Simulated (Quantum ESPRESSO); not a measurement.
Rb₃TlBr₆, space group Fm-3m (No. 225):

```xyz
10
Lattice="0.0000 5.9357 5.9357 5.9357 0.0000 5.9357 5.9357 5.9357 0.0000" Properties=species:S:1:pos:R:3 pbc="T T T"
Rb     8.9036     8.9036     8.9036
Rb     2.9679     2.9679     2.9679
Rb     5.9357     5.9357     5.9357
Tl     0.0000     0.0000     0.0000
Br     2.7449     5.9357     5.9357
Br     9.1266     5.9357     5.9357
Br     5.9357     2.7449     5.9357
Br     5.9357     9.1266     5.9357
Br     5.9357     5.9357     2.7449
Br     5.9357     5.9357     9.1266
```
Geometry: a computed entry of the Materials Project; it was not checked against measured cells. It is Rb3TlBr6 in Fm-3m; whether this form has been observed was not checked. Stability against distortions was not tested.

```
site  Wyckoff letter  site symmetry
----  --------------  -------------
Rb1                c           -43m
Rb2                b           m-3m
Tl                 a           m-3m
Br                 e            4mm
```

Cores are frozen. Against all-electron runs on small test molecules, this scheme's |Vzz| missed by −5 % on Br.

Where does symmetry force the field gradient to vanish or to be axial, and what does PBE PAW (JTH datasets; density from pw.x of a modified build of Quantum ESPRESSO, gradients reconstructed from it by a script) give?


```csv
site,by symmetry,Vzz (a.u.),η_Q
Rb1,vanishes (cubic site),0,–
Rb2,vanishes (cubic site),0,–
Tl,vanishes (cubic site),0,–
Br,"axial, η = 0 (an axis of order 3 or more)",2.731,0.00
```
